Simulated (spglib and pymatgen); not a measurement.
**YbRu2 in P6₃/mmc**

```cif
data_Ru8Yb4
_chemical_formula_sum 'Yb4 Ru8'
_space_group_name_H-M_alt 'P63/mmc'
_space_group_IT_number 194
_space_group_name_Hall '-P 6c 2c'
_cell_length_a 5.21839
_cell_length_b 5.21839
_cell_length_c 8.87282
_cell_angle_alpha 90.000
_cell_angle_beta 90.000
_cell_angle_gamma 120.000
loop_
_atom_site_label
_atom_site_type_symbol
_atom_site_symmetry_multiplicity
_atom_site_Wyckoff_symbol
_atom_site_fract_x
_atom_site_fract_y
_atom_site_fract_z
_atom_site_occupancy
Yb1 Yb 4 f 0.33333 0.66667 0.06454 1
Ru1 Ru 2 a 0.00000 0.00000 0.00000 1
Ru2 Ru 6 h 0.34356 0.17178 0.25000 1
```

### Question
How many optical modes are there at Γ, of which symmetry, and which show in IR and Raman spectra?

### Answer
Point group 6/mmm, 12 atoms in the primitive cell, 36 modes. Γ = 2A1g + A2g + 2B1g + 2E1g + 3E2g + 3A2u + B1u + 3B2u + 4E1u + 3E2u. Acoustic: A2u + E1u. IR active: 2A2u + 3E1u. Raman active: 2A1g + 2E1g + 3E2g. Silent: A2g + 2B1g + B1u + 3B2u + 3E2u. (Labels as in phonopy's character tables, standard setting.)

### Question
Can this crystal be polar, piezoelectric or chiral, and how many independent tensor components has it?

### Answer
- Point group: 6/mmm
- Centre of inversion: yes
- Chiral (Sohncke) group: no
- Spontaneous polarisation: forbidden
- Dielectric tensor: 2 independent; non-zero ε11, ε22, ε33
- Piezoelectric tensor: all zero
- Elastic tensor: 5 independent; non-zero C11, C12, C13, C22, C23, C33, C44, C55, C66

(Cartesian frame: a along x, b in the xy plane; Voigt indices.)

Structure: Materials Project mp-1102295, relaxed with DFT. Analysis: spglib and pymatgen, 0.01 Å.
